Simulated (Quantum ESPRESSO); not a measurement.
Field gradients of BeO from the PAW reconstruction of the field gradient on a scalar-relativistic PBE ground state (a modified build of Quantum ESPRESSO, JTH datasets), 22.5 Ha, k-mesh 9×9×5 through Γ:

```yaml
crystal:
  lattice:
    - [2.69428, 0.00000, 0.00000]
    - [-1.34714, 2.33331, 0.00000]
    - [0.00000, 0.00000, 4.37602]
  atoms:
    - { symbol: Be, position: [0.33333, 0.66667, 0.00930] }
    - { symbol: Be, position: [0.66667, 0.33333, 0.50930] }
    - { symbol: O, position: [0.33333, 0.66667, 0.37734] }
    - { symbol: O, position: [0.66667, 0.33333, 0.87734] }
```
The cell was made here from a computed Materials Project entry: Be1 and its equivalents moved by 0.04 Å along (0.00, 0.00, 1.00), space group kept. The parent is BeO in P6₃mc. Stability against distortions was not tested.

Vzz is the sum of three terms, each taken along its main axis: the smooth valence density, the ions (nucleus and frozen core) with the augmentation charges of all other spheres, and the all-electron minus smooth density in the atom's own sphere. The split hangs on the datasets.  Cores are frozen. Against all-electron runs on small test molecules, this scheme's |Vzz| missed by −2 to +6 % on O.

```json
[
 {"site": "O (atoms 3, 4)", "smooth valence density": "-0.021", "ions and other spheres": "0.029", "own sphere": "[?]", "Vzz (a.u.)": "[?]"}
]
```

### Question
What belongs in the gaps?

### Answer

- O (atoms 3, 4), own sphere: 0.016
- O (atoms 3, 4), Vzz (a.u.): 0.023
